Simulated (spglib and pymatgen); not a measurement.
YMg2Cu9: one structure

```yaml
crystal:
  lattice:
    - [4.96166, 0.00000, 0.00000]
    - [-2.48083, 4.29692, 0.00000]
    - [0.00000, 0.00000, 16.04132]
  atoms:
    - { symbol: Y, position: [0.33333, 0.66667, 0.75000] }
    - { symbol: Y, position: [0.66667, 0.33333, 0.25000] }
    - { symbol: Mg, position: [0.33333, 0.66667, 0.96785] }
    - { symbol: Mg, position: [0.66667, 0.33333, 0.03215] }
    - { symbol: Mg, position: [0.66667, 0.33333, 0.46785] }
    - { symbol: Mg, position: [0.33333, 0.66667, 0.53215] }
    - { symbol: Cu, position: [0.66667, 0.33333, 0.75000] }
    - { symbol: Cu, position: [0.33333, 0.66667, 0.25000] }
    - { symbol: Cu, position: [0.83221, 0.66443, 0.87671] }
    - { symbol: Cu, position: [0.16779, 0.33557, 0.12329] }
    - { symbol: Cu, position: [0.16779, 0.83221, 0.37671] }
    - { symbol: Cu, position: [0.83221, 0.16779, 0.62329] }
    - { symbol: Cu, position: [0.33557, 0.16779, 0.87671] }
    - { symbol: Cu, position: [0.66443, 0.83221, 0.12329] }
    - { symbol: Cu, position: [0.16779, 0.33557, 0.37671] }
    - { symbol: Cu, position: [0.83221, 0.66443, 0.62329] }
    - { symbol: Cu, position: [0.83221, 0.16779, 0.87671] }
    - { symbol: Cu, position: [0.16779, 0.83221, 0.12329] }
    - { symbol: Cu, position: [0.66443, 0.83221, 0.37671] }
    - { symbol: Cu, position: [0.33557, 0.16779, 0.62329] }
    - { symbol: Cu, position: [0.00000, 0.00000, 0.25000] }
    - { symbol: Cu, position: [0.00000, 0.00000, 0.75000] }
    - { symbol: Cu, position: [0.00000, 0.00000, 0.50000] }
    - { symbol: Cu, position: [0.00000, 0.00000, 0.00000] }
```

Problem. Give the reciprocal lattice vectors (with 2π) and the volume of the Brillouin zone.

Solution. rows in 1/Å:
```
1.2663  0.7311  0.0000
0.0000  1.4623  0.0000
0.0000  0.0000  0.3917
```

Zone volume 0.7253 Å⁻³.

Problem. How many irreducible k-points remain of a Γ-centred 10×10×3 mesh, with time reversal?

Solution. 28 of 300.

Coordinates from mp-13218 of the Materials Project (computed, not measured). (spglib and pymatgen; tolerance 0.01 Å.)
